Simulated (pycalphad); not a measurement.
**Effect of Zn content in Mg-Zn**

CALPHAD calculation (pycalphad, COST 507 light-alloy database (1999)), 1 atm. The data set is of 1999 and partly superseded. Phase fractions are per mole of atoms.

```
alloy              liquidus (K)  first solid  solidus (K)         phases at 450 K
-----------------  ------------  -----------  -----------  ----------------------
Mg-6.155Zn (wt.%)           904       HCP_A3          686  HCP_A3 0.97, MGZN 0.03
Mg-17.12Zn (wt.%)           864       HCP_A3          614  HCP_A3 0.88, MGZN 0.12
Mg-22.02Zn (wt.%)           843       HCP_A3          614  HCP_A3 0.83, MGZN 0.17
Mg-30.89Zn (wt.%)           797       HCP_A3          614  HCP_A3 0.74, MGZN 0.26
Mg-51.74Zn (wt.%)           621       HCP_A3          614  MGZN 0.54, HCP_A3 0.46
Mg-62.25Zn (wt.%)           715    LAVES_C14          614  MGZN 0.73, HCP_A3 0.27
```

Database names, with the compositions (at.%) that they take in these runs: MGZN: Zn 52 Mg 48; LAVES_C14: Zn 66 Mg 34. HCP_A3 is hcp.
